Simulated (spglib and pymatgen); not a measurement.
Space group P6₃mc (No. 186); a = b = 3.1883 Å, c = 5.2901 Å, α = β = 90.00°, γ = 120.00°

```csv
atom,site,symmetry,x,y,z
B,2b,3m.,0.3333,0.6667,0.0004
P,2b,3m.,0.3333,0.6667,0.3746
```

Task: Describe the stacking of atomic layers parallel to (001) and the surface mesh of an ideal cut.

Result: Surface mesh 3.188 Å × 3.188 Å, angle 120.0°, area 8.80 Å². The stacking repeats (up to a lateral shift) every 5.290 Å. Layers (atoms within 0.1 Å grouped), per mesh:

```tsv
layer	height (Å)	atoms	gap to next (Å)
1	0.00	P	0.67
2	0.67	B	1.98
3	2.65	P	0.67
4	3.31	B	1.98
```

Coordinates from mp-1008559 of the Materials Project (computed, not measured). By spglib and pymatgen, symprec 0.01 Å.
